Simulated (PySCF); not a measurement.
Gas-phase reaction: H3SiPH2 + SiH = PH2 + 2 SiH2

Method: PySCF energies (xtb for GFN2) plus ideal-gas RRHO corrections (1 bar). † marks an energy on the PBE0/def2-TZVP geometry and frequencies; other levels use their own. 6-31G* has spherical d functions here. Open shells (unrestricted): SiH (multiplicity 2, electronic degeneracy 4), PH2 (multiplicity 2); the rest are closed-shell singlets. GFN2 has no spin-polarisation term. Spin-orbit splitting is ignored; it lowers the true energy and changes the entropy of SiH. B3LYP is the form with VWN-RPA correlation. PH2: computed as isolated molecules; such fragments, hydroxides, amides, oligomers or adducts are transient or little studied in the gas. The harmonic model lacks anharmonicity and excited electronic states, which grow with temperature; levels with a mode under 35 cm⁻¹ are left out. Internal rotation in H3SiPH2 is treated as a harmonic vibration of one conformer, which makes the entropy rough.

ΔH° and ΔS° at 298 K: B3LYP/6-31G* 250 kJ, 150 J/K; B3LYP/def2-TZVP† 251 kJ, 149 J/K; GFN2-xTB 213 kJ, 144 J/K; HF/def2-TZVP† 237 kJ, 149 J/K.

### Question
With the heat capacities included, give log10 K (1 bar) at 500, 600, 800, 2000, 2500 K from B3LYP/6-31G*, B3LYP/def2-TZVP†, GFN2-xTB, HF/def2-TZVP†.

### Answer
```json
[
 {"T (K)": "500", "B3LYP/6-31G*": "-18.3", "B3LYP/def2-TZVP†": "-18.4", "GFN2-xTB": "-14.8", "HF/def2-TZVP†": "-17.0"},
 {"T (K)": "600", "B3LYP/6-31G*": "-14.0", "B3LYP/def2-TZVP†": "-14.1", "GFN2-xTB": "-11.1", "HF/def2-TZVP†": "-12.9"},
 {"T (K)": "800", "B3LYP/6-31G*": "-8.6", "B3LYP/def2-TZVP†": "-8.7", "GFN2-xTB": "-6.6", "HF/def2-TZVP†": "-7.8"},
 {"T (K)": "2000", "B3LYP/6-31G*": "0.8", "B3LYP/def2-TZVP†": "0.7", "GFN2-xTB": "1.3", "HF/def2-TZVP†": "1.1"},
 {"T (K)": "2500", "B3LYP/6-31G*": "1.9", "B3LYP/def2-TZVP†": "1.9", "GFN2-xTB": "2.2", "HF/def2-TZVP†": "2.2"}
]
```
